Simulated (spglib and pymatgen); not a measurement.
# Ga5Ni structure problem

This cell was written in a non-standard basis with a shifted origin.

```
CELL_PARAMETERS angstrom
      1.74632     0.51396     6.01187
     -5.03128     3.58144    -2.12624
     -0.77332    -5.14694     3.94619
ATOMIC_POSITIONS crystal
  Ga 0.81996 0.52575 0.49733
  Ga 0.51928 0.82643 0.79801
  Ga 0.60642 0.61289 0.01155
  Ga 0.10642 0.81221 0.21087
  Ga 0.31285 0.81932 0.50444
  Ga 0.30574 0.31221 0.71087
  Ga 0.31996 0.32643 0.29801
  Ga 0.81285 0.31932 0.00444
  Ga 0.01928 0.02575 0.99733
  Ga 0.80574 0.11289 0.51155
  Ni 0.06285 0.56932 0.75444
  Ni 0.56285 0.06932 0.25444
```

### Question
Reduce this cell to its standard setting and name the space group.

### Answer
Tetragonal, point group 4/mmm, Pearson symbol tI24; the primitive cell holds 12 atoms. Sites, in one of the equivalent choices of origin:

Space group I4/mcm (No. 140); a = b = 6.281 Å, c = 9.578 Å, α = β = γ = 90.00°

```
atom  site  symmetry       x       y       z
----  ----  --------  ------  ------  ------
Ga      4c     4/m..  0.0000  0.0000  0.0000
Ga     16l       ..m  0.1503  0.3497  0.1432
Ni      4a       422  0.0000  0.0000  0.2500
```

Coordinates from mp-1095578 of the Materials Project (computed, not measured). By spglib and pymatgen, symprec 0.01 Å.
